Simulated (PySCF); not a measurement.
Gas-phase reaction: 3 Al + NH₃ = 3 AlH + N

Method: PySCF energies plus ideal-gas RRHO corrections (1 bar). Table values come from the NASA 1993 polynomials. After a fit of one offset per element over all species, the range-separated, M06-2X, PBE0/def2-QZVP and CCSD(T)/def2-TZVPP enthalpies, where run, lie to one side of the table for AlH (-36 kJ/mol): a fault of the table's entry, another state or a shared error of the levels is possible; this was not checked at source. † marks an energy on the PBE0/def2-TZVP geometry and frequencies; other levels use their own. MP2 and CCSD(T) freeze the core. Open shells (unrestricted): Al (multiplicity 2), N (multiplicity 4); the rest are closed-shell singlets. Spin-orbit splitting is ignored; it lowers the true energy and changes the entropy of Al. B3LYP is the form with VWN-RPA correlation. MP2 isn't extrapolated to the basis-set limit. CCSD(T) isn't extrapolated to the basis-set limit. The table's entry may be an old estimate for AlH (not checked at source).

```
level                ΔH°(298 K), kJ
-------------------  --------------
table                         307.7
B3LYP/def2-TZVP†              274.7
CCSD(T)/def2-TZVPP†             [?]
HF/def2-TZVP†                 115.1
MP2/def2-SVP†                   [?]
PBE/def2-SVP                  312.4
PBE/def2-TZVP†                  [?]
PBE0/def2-QZVP†               311.5
r2SCAN/def2-TZVP†             290.0
LDA/def2-TZVP†                369.3
ωB97M-V/def2-TZVP†              [?]
ωB97X-V/def2-TZVP†            262.9
```

**Question.** Fill in the missing entries.

**Answer.** 
- CCSD(T)/def2-TZVPP†, ΔH°(298 K), kJ: 243.4
- MP2/def2-SVP†, ΔH°(298 K), kJ: 246.0
- PBE/def2-TZVP†, ΔH°(298 K), kJ: 325.8
- ωB97M-V/def2-TZVP†, ΔH°(298 K), kJ: 243.9
